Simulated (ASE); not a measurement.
Total g(r) from a molecular-dynamics run. Level of theory: the machine-learned potential CHGNet 0.3.0 run with ASE.

(r (Å), g(r)): (1.02, 0.00); (1.14, 0.00); (1.26, 0.00); (1.38, 0.00); (1.50, 0.00); (1.62, 0.00); (1.74, 0.00); (1.86, 0.00); (1.98, 0.00); (2.10, 0.00); (2.22, 0.00); (2.34, 0.01); (2.46, 0.23); (2.58, 1.50); (2.70, 2.82); (2.82, 2.98); (2.94, 2.36); (3.06, 0.95); (3.18, 0.28); (3.30, 0.05); (3.42, 0.00); (3.54, 0.04); (3.66, 0.38); (3.78, 1.50); (3.90, 3.24); (4.02, 3.43); (4.14, 1.94); (4.26, 0.65); (4.38, 0.13); (4.50, 0.13); (4.62, 0.43); (4.74, 1.04); (4.86, 1.48); (4.98, 1.19); (5.10, 0.60); (5.22, 0.18); (5.34, 0.13); (5.46, 0.48); (5.58, 0.86)

Q: Which system gave this curve?
(A) BaO (rock salt), crystal, 297 K
(B) LaB6 (CaB6 type), crystal, 299 K
(C) ZrB2 (AlB2 type), crystal, 298 K
(D) CoSi2 (fluorite type), crystal, 300 K

A: A, BaO (rock salt), crystal, 297 K
